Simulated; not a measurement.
Reaction: C2H5NO (SMILES CC(N)=O) + H+ → C2H6NO+ (SMILES C(=O)(C)[NH3+]) (another site lies 16 kcal/mol lower at wB97M-V/def2-TZVPD)
Each species at its own B3LYP-D3(BJ)/def2-TZVP minimum, one conformer.

Total energies in hartree. Open shells are spin-unrestricted; no spin-orbit coupling. Correlated methods leave the cores frozen. No relativity.

| species | HF/cc-pVTZ | CCSD(T)/cc-pVTZ | HF/cc-pVQZ | CCSD(T)/cc-pVQZ | CCSD(T)/cc-pVDZ | CCSDT(Q)/cc-pVDZ |
|---|---|---|---|---|---|---|
| 1: C2H5NO (SMILES CC(N)=O) | -208.05966 | -208.88986 | -208.07545 | -208.95571 | -208.67023 | -208.67268 |
| 2: C2H6NO+ (SMILES CC([NH3+])=O) | -208.37866 | -209.21166 | -208.39333 | -209.27386 | -209.00091 | -209.00349 |

**Question.** Work out the proton affinity (electronic), positive where energy is released in kcal/mol: take Hartree-Fock from cc-pVQZ, extrapolate the CCSD(T) correlation energy as X^-3 (X = 3, 4), and add CCSDT(Q) - CCSD(T) in cc-pVDZ. 1 hartree = 627.51 kcal/mol.

**Answer.** 
Species 1: correlation (64·(-0.88026) - 27·(-0.83020))/37 = -0.91679; step -0.00245; E1 = -208.07545 + (-0.91679) + (-0.00245) = -208.99469
H+ has no electrons: E = 0
Species 2: correlation (64·(-0.88053) - 27·(-0.83300))/37 = -0.91521; step -0.00258; E2 = -208.39333 + (-0.91521) + (-0.00258) = -209.31112
+1·E1 -1·E2 = 0.31643 hartree = 198.6 kcal/mol.
